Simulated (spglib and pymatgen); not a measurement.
A powder of CsGeBr₃ is trigonal.

Simulated powder pattern, Ag Kα, λ = 0.560885 Å (kinematic, ideal powder, no thermal factors, no anomalous dispersion; the 18 strongest lines at most, above 1 %, up to 2θ = 30°):

```
2θ (°)  I/Imax (%)
------  ----------
7.95            21
8.10            18
9.65            25
9.90            65
11.36          100
13.97          8.1
15.94           37
16.25           39
18.67           15
18.93           24
19.06           11
19.87           21
22.84           13
24.54          7.5
25.14          8.9
25.38           16
25.77           18
28.15           13
```

Q: Assign Miller indices and find the cell.

A: Centring R, a = 7.939 Å, b = 7.939 Å, c = 10.005 Å, α = 90.00°, β = 90.00°, γ = 120.00°. Lines: 7.95° (0 1 -1 2), 8.10° (1 1 -2 0), 9.65° (0003), 9.90° (0 2 -2 1), 11.36° (2 0 -2 2), 13.97° (1 2 -3 2), 15.94° (0 2 -2 4), 16.25° (2 2 -4 0), 18.67° (2 0 -2 5), 18.93° (2 2 -4 3), 19.06° (4 0 -4 1), 19.87° (0 4 -4 2), 22.84° (4 0 -4 4), 24.54° (0 2 -2 7), 25.14° (2 4 -6 1), 25.38° (2 2 -4 6), 25.77° (4 2 -6 2), 28.15° (2 4 -6 4). The structure behind the pattern has space group R3m, hexagonal axes (No. 160); the lines alone need not fix it.

The structure is the DFT-relaxed one (GGA, GGA+U or r2SCAN) of Materials Project entry mp-1068340. Worked out with spglib and pymatgen to 0.01 Å.
